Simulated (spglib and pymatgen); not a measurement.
```cif
data_Ba8Bi6Na2O24
_chemical_formula_sum 'Na2 Ba8 Bi6 O24'
_space_group_name_H-M_alt 'Im-3m'
_space_group_IT_number 229
_space_group_name_Hall '-I 4 2 3'
_cell_length_a 8.69932
_cell_length_b 8.69932
_cell_length_c 8.69932
_cell_angle_alpha 90.000
_cell_angle_beta 90.000
_cell_angle_gamma 90.000
loop_
_atom_site_label
_atom_site_type_symbol
_atom_site_symmetry_multiplicity
_atom_site_Wyckoff_symbol
_atom_site_fract_x
_atom_site_fract_y
_atom_site_fract_z
_atom_site_occupancy
Na1 Na 2 a 0.00000 0.00000 0.00000 1
Ba1 Ba 8 c 0.25000 0.25000 0.25000 1
Bi1 Bi 6 b 0.00000 0.00000 0.50000 1
O1 O 12 e 0.00000 0.00000 0.26508 1
O2 O 12 d 0.00000 0.25000 0.50000 1
```

### Question
Decompose the zone-centre vibrations into irreducible representations and say which are IR or Raman active.

### Answer
Point group m-3m, 20 atoms in the primitive cell, 60 modes. Γ = A1g + A2g + 2Eg + 2T1g + 2T2g + A2u + Eu + 9T1u + 4T2u. Acoustic: T1u. IR active: 8T1u. Raman active: A1g + 2Eg + 2T2g. Silent: A2g + 2T1g + A2u + Eu + 4T2u. (Labels as in phonopy's character tables, standard setting.)

The structure is the DFT-relaxed one (GGA, GGA+U or r2SCAN) of Materials Project entry mp-559352. Worked out with spglib and pymatgen to 0.01 Å.
